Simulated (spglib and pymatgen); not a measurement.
The cell below is in an arbitrary setting: basis, origin, orientation and order of atoms are not standard.

```
CELL_PARAMETERS angstrom
      0.00000     0.00000    -5.32805
      5.32805     5.32805     0.00000
      5.32805     0.00000     5.32805
ATOMIC_POSITIONS crystal
  In 0.58732 0.35525 0.01751
  In 0.08732 0.85525 0.01751
  Nb 0.83732 0.85525 0.26751
  Nb 0.33732 0.85525 0.76751
  Nb 0.83732 0.35525 0.51751
  Nb 0.83732 0.60525 0.76751
  Nb 0.33732 0.10525 0.26751
  Nb 0.33732 0.35525 0.51751
```

Find the space group, the conventional cell and the occupied Wyckoff positions.

Cubic, point group m-3m, Pearson symbol cP8, A15 (Cr3Si type) structure; the primitive cell holds 8 atoms. Sites, in one of the equivalent choices of origin:

Space group Pm-3n (No. 223); a = b = c = 5.328 Å, α = β = γ = 90.00°

| atom | site | symmetry | x | y | z |
|---|---|---|---|---|---|
| Nb | 6d | -4m.2 | 0.0000 | 0.2500 | 0.5000 |
| In | 2a | m-3. | 0.0000 | 0.0000 | 0.0000 |

Coordinates from mp-22060 of the Materials Project (computed, not measured). Analysis: spglib and pymatgen, 0.01 Å.
